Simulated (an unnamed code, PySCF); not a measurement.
Another site gives an ion 54437.49 eV lower (`O=[CH][GeH3]`) at the level PBE-D3(BJ)/def2-TZVP // TPSSh-D3(BJ)/def2-TZVP (PySCF).

Calculation: frozen-core CCSD(T)/cc-pVTZ // TPSSh-D3(BJ)/def2-TZVP in the unnamed code. The restricted HF reference is unstable towards unrestricted orbitals.

Input for the unnamed code:
```yaml
crystal:
  periodic: [false, false, false]
  atoms:
    - { symbol: C, position_ang: [-1.215015, -0.124841, -0.064688] }
    - { symbol: C, position_ang: [-0.035546, 0.472661, -0.244265] }
    - { symbol: C, position_ang: [1.204737, -0.170356, 0.212054] }
    - { symbol: O, position_ang: [2.310875, 0.308528, 0.084549] }
    - { symbol: H, position_ang: [-1.276697, -1.094391, 0.420886] }
    - { symbol: H, position_ang: [-2.147413, 0.321055, -0.388808] }
    - { symbol: H, position_ang: [0.060975, 1.440369, -0.725269] }
    - { symbol: H, position_ang: [1.061595, -1.159193, 0.69914] }
basis:
  gaussian: { orbitals: cc-pVTZ }
correlation:
  method: ccsd_t
```

Output:

```
Functional definition: HF
1017 factors; integrals over basis functions are off by at most 1.1e-3 eV
mean field evaluation 1: about -5189.7074 eV, gradient 3.7e1 eV
mean field evaluation 2: about -5189.7109 eV, gradient 3.7e1 eV
mean field evaluation 4: about -5192.7570 eV, gradient 4.6e0 eV
mean field evaluation 8: about -5192.8307 eV, gradient 2.2e-1 eV
mean field evaluation 16: about -5192.8195 eV, gradient 1.4e0 eV
mean field -5192.83106710 eV, -190.8330218886 hartree, gradient 5.3e-6 eV, S^2 0.000000; 0 other end points of the search recorded, 0 dependent functions left out; unrestricted orbitals would lower it
4 core orbitals not correlated
reference -5192.83106710 eV, -190.8330218886 hartree; 11, 11 occupied and 161, 161 virtual orbitals, 1017 factors
second order -19.26765863 eV of doubles, -0.00000000 eV of singles
cycle   1  -19.20570558 eV  change    6.2e-2 eV  update   1.1e-1
cycle   2  -19.72987588 eV  change   -5.2e-1 eV  update   3.7e-2
cycle   3  -19.87868124 eV  change   -1.5e-1 eV  update   2.0e-2
cycle   4  -19.86824509 eV  change    1.0e-2 eV  update   5.4e-3
cycle   5  -19.86722522 eV  change    1.0e-3 eV  update   2.7e-3
cycle   6  -19.86890478 eV  change   -1.7e-3 eV  update   8.3e-4
cycle   7  -19.86870712 eV  change    2.0e-4 eV  update   3.9e-4
cycle   8  -19.86861684 eV  change    9.0e-5 eV  update   1.1e-4
cycle   9  -19.86863842 eV  change   -2.2e-5 eV  update   4.5e-5
cycle  10  -19.86864654 eV  change   -8.1e-6 eV  update   1.5e-5
perturbative correction -0.91870048 eV, -0.0337616200 hartree
Total energy: -5213.61841412 eV, -191.5969428016 hartree
```

Cost: around 80 core-seconds (rough).
